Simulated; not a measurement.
# Formation energy of the neutral V_Sr in SrNbO3 (cubic perovskite, Pm-3m): levels of theory

Subject: the formation energy of the neutral V_Sr in SrNbO3 (cubic perovskite, Pm-3m). Reaction: 8 SrNbO3 (cubic perovskite) → cell A + Sr (fcc).

A: a supercell of 40 sites of SrNbO3 (cubic perovskite, Pm-3m) with one empty Sr site amid 12 O; the host is a cell whose start was taken from, or built on, an entry of a structure database, and that this text hasn't matched to a measured one; partly filled levels (a metallic host or states in the gap) with PBE; spin state with PBE: run without spin.

The program with PAW potentials; structures come from PBE relaxations, nuclei static, no net charge. The program runs with its default PAW set. Other levels take these structures. The lattices are those relaxed with PBE, so at other levels the solids can be strained, which adds to the spread. Larger cells are relaxed from a start prepared with the learned potential CHGNet, on a coarser mesh till forces fall under 0.03 eV/Å, which some starts already meet. The PAW files were made for PBE and serve at the other functionals too. Space groups of crystals are read within 0.01 Å. The d electrons get no Hubbard U. Mesh and cell size may move defect energies by 0.1 eV or more. The value holds for the reservoirs listed; other chemical potentials shift it. Cell A has symmetry Pm-3m within 0.02 Å and got no random move, so less symmetric positions, which may lie lower, weren't tried. The ideal host is held by its symmetry; this phase can be unstable at 0 K, and cells of lower symmetry may take up part of its distortion.

```
Method     value (eV)
---------  ----------
LDA               [?]
PBEsol           2.52
r2SCAN+D4        2.56
```

### Question
Complete the blanks.

### Answer

- LDA, value (eV): 3.09

The levels shown span 0.57 eV, from PBEsol (2.52) to LDA (3.09).

Rough cost of one single point on SrNbO3 (cubic perovskite), against PBEsol's on the same shared machine and with each level's own mesh and cutoff: r2SCAN about 2 times.
